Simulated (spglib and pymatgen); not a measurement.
```
Li5TaO5
1.0
    4.83730    -1.99779     0.00000
    4.83730     1.99779     0.00000
   -1.85223     0.00000     5.48265
Li Ta O
5 1 5
Cartesian
  1.55705   0.00000   3.58817
  6.26532   0.00000   1.89447
  2.73156   0.00000   0.76280
  5.09081   0.00000   4.71985
 -0.92612   0.00000   2.74132
  0.00000   0.00000   0.00000
 -0.11154   0.00000   4.53179
  7.93391   0.00000   0.95086
  0.93225   0.00000   1.74798
  6.89011   0.00000   3.73467
  4.83730   0.00000   0.00000
```

Problem. Give the reciprocal lattice vectors (with 2π) and the volume of the Brillouin zone.

Solution. rows in 1/Å:
```
 0.6495  -1.5725   0.2194
 0.6495   1.5725   0.2194
 0.0000   0.0000   1.1460
```

Zone volume 2.341 Å⁻³.

Problem. How many irreducible k-points remain of a Γ-centred 6×6×4 mesh, with time reversal?

Solution. 47 of 144.

Structure: Materials Project mp-755013, relaxed with DFT. (spglib and pymatgen; tolerance 0.01 Å.)
